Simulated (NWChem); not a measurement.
```
             SMILES           formula       geometry optimised at
-  ----------------  ----------------  --------------------------
A      N(C)([SiH])C  C2H7NSi, singlet  B3LYP/6-31G* (spherical d)
B       C([SiH2]C)N           C2H9NSi               PBE0/def2-SVP
C  C[C@@H](N)[SiH3]           C2H9NSi               PBE0/def2-SVP
D      C/N=C\[SiH3]           C2H7NSi  B3LYP/6-31G* (spherical d)
```

Question: Rank by dipole moment, lowest first, as NWChem gives it at TPSSh/def2-TZVP. Flexible species stand in one conformer each, which need not be the lowest.

Answer: C (0.26 D), D (1.03 D), B (1.71 D), A (2.32 D)
